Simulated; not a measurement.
Consider the formation energy of Cs2CuF6 (Fm-3m) from the elements. Reaction: Cu (fcc) + 2 Cs (bcc) + 3 F2 (gas) → Cs2CuF6 (Fm-3m). A negative value means that the right-hand side lies lower. The value is per atom of the solid.

Cs2CuF6 (Fm-3m), 9 atoms in the cell; this is a structure built by hand that this text hasn't matched to a measured one; metallic (partly filled levels) with PBE; spin state with PBE: net moment 1.0 μB a cell, k-point mesh 8×8×8 on the run's own vectors.
```
CELL_PARAMETERS angstrom
      0.00000     4.57266     4.57266
      4.57266     0.00000     4.57266
      4.57266     4.57266     0.00000
ATOMIC_POSITIONS crystal
  Cu 0.00000 0.00000 0.00000
  Cs 0.25000 0.25000 0.25000
  Cs 0.75000 0.75000 0.75000
  F  0.20325 0.79675 0.20325
  F  0.79675 0.20325 0.79675
  F  0.20325 0.20325 0.79675
  F  0.79675 0.79675 0.20325
  F  0.79675 0.20325 0.20325
  F  0.20325 0.79675 0.79675
```

Cu (fcc, Fm-3m), 1 atom in the cell; spin state with PBE: run without spin, k-point mesh 28×28×28 on the run's own vectors. Conventional cell: a = 3.6298 Å, b = 3.6298 Å, c = 3.6298 Å, α = 90.00°, β = 90.00°, γ = 90.00°.

Cs (bcc, Im-3m), 1 atom in the cell, k-point mesh 14×14×14 on the run's own vectors. Conventional cell: a = b = c = 6.155 Å, α = β = γ = 90.00°.

An isolated F2 molecule (singlet) in a box of 11 × 11 × 13 Å.

Computed with an electronic-structure code (plane waves, PAW), the program's default PAW set, cutoff 420 eV. The structures are at rest with PBE. Neutral cells; Fermi-Dirac smearing of at most 0.10 eV in the solids, energies taken to zero width. A dispersion term (D3(BJ), or D4 for r2SCAN) was computed beside these levels and is taken off wherever the name lacks it. Space groups of crystals are read within 0.01 Å. Nuclei at rest; no vibrational terms. Cells are local rest points, mostly with their start's symmetry. The runs are scalar-relativistic, without spin-orbit coupling. No Hubbard U is applied. No search over spin orders was made beyond those shown. Where moments are parallel, another order may lie lower.

**Question.** Estimate the value that PBE returns for this input.

**Answer.** -1.99 eV/atom, for Cu (fcc) + 2 Cs (bcc) + 3 F2 (gas) → Cs2CuF6 (Fm-3m).

The program is a quantum-chemistry and plane-wave code.
